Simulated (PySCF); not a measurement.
C4H9O2 (cation, charge +1), SMILES CCOC(C)=[OH+], GFN2-xTB optimised geometry.

```
15

C     -2.81     1.02    -3.97
C     -2.09    -0.04    -3.18
O     -1.54     0.58    -1.99
C     -0.80    -0.03    -1.18
C     -0.29     0.69     0.00
O     -0.52    -1.28    -1.40
H     -3.61     1.46    -3.39
H     -2.13     1.81    -4.28
H     -3.24     0.57    -4.86
H     -2.77    -0.84    -2.85
H     -1.27    -0.49    -3.74
H     -0.64     1.72     0.00
H      0.80     0.69     0.00
H     -0.61     0.20     0.92
H      0.05    -1.72    -0.75
```

Density from PBE0/def2-TZVP in PySCF 2.14.0 at that geometry.

Minimum of the electron density along straight lines between bonded atoms, close to the bond critical point (lines longer than 1.1 times the sum of covalent radii, or with two minima, are not listed):

```tsv
bond	length / Å	ρ at the minimum / e bohr⁻³	∇²ρ there / e bohr⁻⁵	position (fraction from the first atom)
C1–C2	1.513	0.254	-0.65	0.47
C2–O3	1.454	0.215	-0.18	0.34
O3–C4	1.257	0.377	-0.37	0.67
C4–C5	1.474	0.274	-0.76	0.56
C4–O6	1.296	0.345	-0.54	0.34
C1–H7	1.086	0.282	-0.98	0.65
C1–H8	1.086	0.282	-0.98	0.65
C1–H9	1.086	0.281	-0.98	0.65
C2–H10	1.094	0.287	-1.03	0.66
C2–H11	1.094	0.287	-1.03	0.66
C5–H12	1.087	0.283	-1.00	0.66
C5–H13	1.092	0.275	-0.95	0.65
C5–H14	1.092	0.275	-0.95	0.65
O6–H15	0.973	0.342	-2.45	0.82
```
